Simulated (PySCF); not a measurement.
Gas-phase reaction: 3 AlO + AlH₃ + 3 AlF₂ ⇌ 3 AlF₂OH + 4 Al

Method: PySCF energies (xtb for GFN2) plus ideal-gas RRHO corrections (1 bar). † marks an energy on the PBE0/def2-TZVP geometry and frequencies; other levels use their own. 6-31G* has spherical d functions here. Open shells (unrestricted): AlO (multiplicity 2), AlF₂ (multiplicity 2), Al (multiplicity 2, electronic degeneracy 6); the rest are closed-shell singlets. GFN2 has no spin-polarisation term. Spin-orbit splitting is ignored; it lowers the true energy and changes the entropy of Al. B3LYP is the form with VWN-RPA correlation. AlH₃, AlF₂OH: computed as isolated molecules; such fragments, hydroxides, amides, oligomers or adducts are transient or little studied in the gas. The harmonic model lacks anharmonicity and excited electronic states, which grow with temperature; levels with a mode under 35 cm⁻¹ are left out.

| level | ΔE electronic, kJ | ΔH°(298 K), kJ | ΔS°(298 K), J/K | ΔG°(2000 K), kJ |
|---|---|---|---|---|
| B3LYP/6-31G* | -502 | -454 | -103 | -310 |
| GFN2-xTB | 570 | 614 | -91 | 724 |
| PBE/def2-SVP | -460 | -413 | -100 | -278 |
| PBE0/def2-SVP† | -590 | -541 | -102 | -399 |
| r2SCAN/def2-TZVP† | -463 | -413 | -102 | -272 |
| LDA/def2-TZVP† | -484 | -434 | -102 | -293 |
| ωB97M-V/def2-TZVP† | -586 | -536 | -102 | -395 |
ΔH° is lowest at PBE0/def2-SVP† and highest at GFN2-xTB. No reference value is set beside these.
